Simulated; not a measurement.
H3AlFSi, SMILES `[F][Al-][SiH3]` (lower singlet) (charge -1, multiplicity 1). This singlet lies 1.05 eV below the relaxed triplet at the level frozen-core CCSD(T)/aug-cc-pVTZ // PBE0-D3(BJ)/def2-TZVPD.

Cartesian coordinates (Å):
SMILES: [Al-]([SiH3])[F]
```xyz
6

F      2.6988    -0.5947     0.2914
Al     1.9077     0.6088    -0.6480
Si    -0.6364     0.0562     0.0295
H     -1.0954    -0.8510     1.1594
H     -1.4582     1.3024     0.3064
H     -1.4164    -0.5216    -1.1386
```
Charge -1, spin multiplicity 1.

Frozen-core energies in aug-cc-pVDZ from the program at a geometry from PBE0-D3(BJ)/def2-TZVPD; the HF reference has <S^2> = 0.00 (restricted, and unstable towards unrestricted orbitals) and the T1 diagnostic is 0.018.

```csv
level,energy (Ha),difference from CCSDT(Q) (mHa)
HF,-632.11423,445.58
MP2,-632.50495,54.85
CCSD,-632.54534,14.46
CCSD(T),-632.55759,2.21
CCSDT,-632.55902,0.78
CCSDT(Q),-632.55980,0.00
```
